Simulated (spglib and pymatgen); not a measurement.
This cell was written in a non-standard basis with a shifted origin.

```xyz
27
Lattice="9.1836 0.0000 0.0000 -4.5918 7.9532 -5.0919 -9.1836 0.0000 5.0919" Properties=species:S:1:pos:R:3 pbc="T T T"
F     -3.0815     2.3303     0.4521
F     -2.9781     6.1521    -2.1509
F      3.3405     2.2173     0.4521
F     -7.5698     4.7543     0.0948
F     -5.8640     7.4542     0.0270
F     -0.0210     2.5572     0.0948
F     -5.8432     0.7358     2.5837
F     -0.0210     0.3959     2.9410
F    -12.3111     7.6831     0.0270
F      0.2274     7.8354    -4.6399
F     -1.1063     5.0715     0.0948
F      0.2942     5.7075    -2.0832
F     -1.2722     3.4521    -2.0832
F     -4.2975     5.1988     0.0270
F     -4.3645     3.0710     2.5837
F     -7.7193     3.2232     3.0088
F     -5.6982     5.8349    -2.1509
F     -3.0815     0.6228     2.5837
Na    -2.7369     4.4086     1.5179
Na    -1.2038     7.0640    -1.0281
Na    -1.6978     1.4765     4.0639
Na     1.3683     1.4765     1.5179
Na     3.3880     3.8424    -1.0281
Na     1.8550     6.4977    -3.5740
Pd     0.1621     4.1276    -0.9962
Pd    -4.4297     1.4765     1.5179
Pd    -4.4297     6.7787    -1.0599
```

What is the symmetry of this crystal? Give space group, standard cell and sites.

Trigonal, point group 32, Pearson symbol hP27; the primitive cell holds 27 atoms. Sites, in one of the equivalent choices of origin:

Space group P321 (No. 150); a = b = 9.184 Å, c = 5.092 Å, α = β = 90.00°, γ = 120.00°

| atom | site | symmetry | x | y | z |
|---|---|---|---|---|---|
| Na | 3f | .2. | 0.7025 | 0.7025 | 0.5000 |
| Na | 3e | .2. | 0.0000 | 0.6313 | 0.0000 |
| Pd | 2d | 3.. | 0.3333 | 0.6667 | 0.4937 |
| Pd | 1a | 32. | 0.0000 | 0.0000 | 0.0000 |
| F | 6g | 1 | 0.4680 | 0.2484 | 0.2928 |
| F | 6g | 1 | 0.1073 | 0.2005 | 0.2093 |
| F | 6g | 1 | 0.1359 | 0.5480 | 0.2795 |

Structure: Materials Project mp-1210356, relaxed with DFT. (spglib and pymatgen; tolerance 0.01 Å.)
